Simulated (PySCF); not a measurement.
Gas-phase reaction: SnH2 + 2 HI → SnI2 + 4 H

Method: PySCF energies plus ideal-gas RRHO corrections (1 bar). † marks an energy on the PBE0/def2-TZVP geometry and frequencies. MP2 freezes the core. Open shells (unrestricted): H (multiplicity 2); the rest are closed-shell singlets. B3LYP is the form with VWN-RPA correlation. I, Sn: scalar-relativistic def2 core potential, no spin-orbit coupling. SnH2: computed as isolated molecules; such fragments, hydroxides, amides, oligomers or adducts are transient or little studied in the gas. MP2 isn't extrapolated to the basis-set limit.

B3LYP/def2-TZVP† gives ΔH°(298 K) = 587 kJ.

**Question.** What do HF/def2-TZVP†, M06-2X/def2-TZVP†, MP2/def2-TZVPP† give?

**Answer.** HF/def2-TZVP†: 392 kJ; M06-2X/def2-TZVP†: 535 kJ; MP2/def2-TZVPP†: 510 kJ. For scale, ΔH°(298 K) is 587 kJ at this level, 579 kJ at ωB97M-V/def2-TZVP†, and runs from 392 to 709 kJ over the 18 levels computed.
